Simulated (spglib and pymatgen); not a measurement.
Ta2MnV3: one structure

Space group R-3m, hexagonal axes (No. 166); a = b = 5.022 Å, c = 11.912 Å, α = β = 90.00°, γ = 120.00°

```json
[
 {"atom": "Ta", "site": "6c", "symmetry": "3m", "x": "0.0000", "y": "0.0000", "z": "0.3745"},
 {"atom": "Mn", "site": "3a", "symmetry": "-3m", "x": "0.0000", "y": "0.0000", "z": "0.0000"},
 {"atom": "V", "site": "9d", "symmetry": ".2/m", "x": "0.5000", "y": "0.5000", "z": "0.5000"}
]
```

Which reflections appear in the electron diffraction pattern down [210]?

one of each Friedel pair, out to 0.94 1/Å (kinematic intensities, thin crystal, no double diffraction; above 0.5 % of the strongest):

| hkl | g (1/Å) | d (Å) | I (%) |
|---|---|---|---|
| 003 | 0.252 | 3.971 | 2.5 |
| 1 -2 0 | 0.398 | 2.511 | 86 |
| 1 -2 3 | 0.471 | 2.122 | 100 |
| 1 -2 -3 | 0.471 | 2.122 | 100 |
| 006 | 0.504 | 1.985 | 64 |
| 009 | 0.756 | 1.324 | 37 |
| 2 -4 0 | 0.796 | 1.256 | 96 |
| 2 -4 3 | 0.835 | 1.197 | 1.6 |
| 2 -4 -3 | 0.835 | 1.197 | 1.6 |
| 1 -2 9 | 0.854 | 1.171 | 1.0 |
| 1 -2 -9 | 0.854 | 1.171 | 1.0 |
| 2 -4 6 | 0.942 | 1.061 | 15 |
| 2 -4 -6 | 0.942 | 1.061 | 15 |

Coordinates from mp-1217985 of the Materials Project (computed, not measured). Analysis: spglib and pymatgen, 0.01 Å.
